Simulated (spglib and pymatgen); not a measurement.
This cell was written in a non-standard basis with a shifted origin.

```
CELL_PARAMETERS angstrom
     -3.69775     6.40469     3.96476
      3.69775     6.40469     0.00000
     -3.69775     6.40469     0.00000
ATOMIC_POSITIONS crystal
  Nd 0.83656 0.11796 0.25261
  Nd 0.83656 0.70975 0.84440
  Nd 0.83656 0.30154 0.66082
  Pd 0.33656 0.04309 0.08595
  Pd 0.83656 0.70975 0.25261
  Pd 0.33656 0.37642 0.41928
  Zn 0.33656 0.70975 0.99441
  Zn 0.33656 0.46795 0.75261
  Zn 0.33656 0.95155 0.51081
```

Question: What is the symmetry of this crystal? Give space group, standard cell and sites.

Answer: Hexagonal, point group -6m2, Pearson symbol hP9; the primitive cell holds 9 atoms. Sites, in one of the equivalent choices of origin:

Space group P-62m (No. 189); a = b = 7.3955 Å, c = 3.9648 Å, α = β = 90.00°, γ = 120.00°

```csv
atom,site,symmetry,x,y,z
Nd,3f,m2m,0.0000,0.5918,0.0000
Zn,3g,m2m,0.7582,0.7582,0.5000
Pd,1a,-62m,0.0000,0.0000,0.0000
Pd,2d,-6..,0.3333,0.6667,0.5000
```

Structure: Materials Project mp-1087517, relaxed with DFT. By spglib and pymatgen, symprec 0.01 Å.
